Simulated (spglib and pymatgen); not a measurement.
**Bi2Rh2O7 in Fd-3m**

```cif
data_Bi16O56Rh16
_chemical_formula_sum 'Bi16 Rh16 O56'
_space_group_name_H-M_alt 'Fd-3m :1'
_space_group_IT_number 227
_space_group_name_Hall 'F 4d 2 3 -1d'
_cell_length_a 10.27128
_cell_length_b 10.27128
_cell_length_c 10.27128
_cell_angle_alpha 90.000
_cell_angle_beta 90.000
_cell_angle_gamma 90.000
loop_
_atom_site_label
_atom_site_type_symbol
_atom_site_symmetry_multiplicity
_atom_site_Wyckoff_symbol
_atom_site_fract_x
_atom_site_fract_y
_atom_site_fract_z
_atom_site_occupancy
Bi1 Bi 16 d 0.62500 0.62500 0.62500 1
Rh1 Rh 16 c 0.12500 0.12500 0.12500 1
O1 O 8 b 0.50000 0.50000 0.50000 1
O2 O 48 f 0.00000 0.00000 0.20670 1
```

**Question.** Do the factor-group analysis of the Γ-point phonons.

**Answer.** Point group m-3m, 22 atoms in the primitive cell, 66 modes. Γ = A1g + Eg + 2T1g + 4T2g + 3A2u + 3Eu + 8T1u + 4T2u. Acoustic: T1u. IR active: 7T1u. Raman active: A1g + Eg + 4T2g. Silent: 2T1g + 3A2u + 3Eu + 4T2u. (Labels as in phonopy's character tables, standard setting.)

Structure: Materials Project mp-555225, relaxed with DFT. Worked out with spglib and pymatgen to 0.01 Å.
